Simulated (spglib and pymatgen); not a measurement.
Nd(AlAu)2: a form to analyse

```yaml
crystal:
  lattice:
    - [4.38716, 0.00000, 0.00000]
    - [0.00000, 4.38716, 0.00000]
    - [0.00000, 0.00000, 10.46801]
  atoms:
    - { symbol: Nd, position: [0.00000, 0.50000, 0.24868] }
    - { symbol: Nd, position: [0.50000, 0.00000, 0.75132] }
    - { symbol: Al, position: [0.00000, 0.00000, 0.50000] }
    - { symbol: Al, position: [0.50000, 0.50000, 0.50000] }
    - { symbol: Al, position: [0.00000, 0.50000, 0.86877] }
    - { symbol: Al, position: [0.50000, 0.00000, 0.13123] }
    - { symbol: Au, position: [0.00000, 0.00000, 0.00000] }
    - { symbol: Au, position: [0.50000, 0.50000, 0.00000] }
    - { symbol: Au, position: [0.00000, 0.50000, 0.62968] }
    - { symbol: Au, position: [0.50000, 0.00000, 0.37032] }
```

### Question
Give it as an XYZ file.

### Answer

```xyz
10
Lattice="4.3872 0.0000 0.0000 0.0000 4.3872 0.0000 0.0000 0.0000 10.4680" Properties=species:S:1:pos:R:3 pbc="T T T"
Nd     0.0000     2.1936     2.6032
Nd     2.1936     0.0000     7.8648
Al     0.0000     0.0000     5.2340
Al     2.1936     2.1936     5.2340
Al     0.0000     2.1936     9.0943
Al     2.1936     0.0000     1.3737
Au     0.0000     0.0000     0.0000
Au     2.1936     2.1936     0.0000
Au     0.0000     2.1936     6.5915
Au     2.1936     0.0000     3.8765
```

The structure is the DFT-relaxed one (GGA, GGA+U or r2SCAN) of Materials Project entry mp-1078947. (spglib and pymatgen; tolerance 0.01 Å.)
